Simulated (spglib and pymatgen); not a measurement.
```cif
data_Al4O14Si2Sr4
_chemical_formula_sum 'Sr4 Al4 Si2 O14'
_space_group_name_H-M_alt 'P21'
_space_group_IT_number 4
_space_group_name_Hall 'P 2yb'
_cell_length_a 5.32788
_cell_length_b 7.91257
_cell_length_c 7.92720
_cell_angle_alpha 90.000
_cell_angle_beta 90.065
_cell_angle_gamma 90.000
loop_
_atom_site_label
_atom_site_type_symbol
_atom_site_symmetry_multiplicity
_atom_site_Wyckoff_symbol
_atom_site_fract_x
_atom_site_fract_y
_atom_site_fract_z
_atom_site_occupancy
Sr1 Sr 2 a 0.48690 0.84000 0.07830 1
Sr2 Sr 2 a 0.49020 0.16470 0.40220 1
Al1 Al 2 a 0.99990 0.99990 0.75000 1
Al2 Al 2 a 0.96620 0.14210 0.10780 1
Si1 Si 2 a 0.04000 0.35840 0.60800 1
O1 O 2 a 0.16220 0.49270 0.74550 1
O2 O 2 a 0.29060 0.14110 0.11280 1
O3 O 2 a 0.26340 0.85810 0.39560 1
O4 O 2 a 0.18510 0.58270 0.08500 1
O5 O 2 a 0.17430 0.41380 0.42610 1
O6 O 2 a 0.17130 0.17390 0.65840 1
O7 O 2 a 0.81190 0.33260 0.17330 1
```

Problem. Compute the powder pattern for Cu Kα1 radiation (λ = 1.54056 Å).

Solution. Simulated powder pattern, Cu Kα1, λ = 1.54056 Å (kinematic, ideal powder, no thermal factors, no anomalous dispersion; the 30 strongest lines at most, above 1 %, up to 2θ = 90°):

```
2θ (°)  I/Imax (%)             hkl
------  ----------  --------------
15.81           16           (011)
16.63          9.7           (100)
23.01           12        (-1 1 1)
23.03           15           (111)
28.02          9.2        (-1 0 2)
28.05           11           (102)
28.07           21           (120)
30.25           49        (-1 1 2)
30.28          100  (-1 2 1)+(112)
30.30           46           (121)
33.61           17           (200)
35.80           15           (013)
35.85           15           (031)
42.39           10        (-2 1 2)
42.42          9.8        (-2 2 1)
42.44          8.9           (212)
42.44          9.6           (221)
45.74          6.9           (004)
45.83          7.1           (040)
47.24          7.3           (014)
47.32          7.7           (041)
48.74           21           (033)
49.89          9.0        (-2 1 3)
49.95           19  (-2 3 1)+(213)
49.97          8.6           (231)
51.84          8.1        (-1 3 3)
51.87          8.0           (133)
58.07           13     (321)+(312)
65.76          6.9        (-1 2 5)
65.88          7.0           (152)
```

The structure is the DFT-relaxed one (GGA, GGA+U or r2SCAN) of Materials Project entry mp-1218879. Worked out with spglib and pymatgen to 0.01 Å.
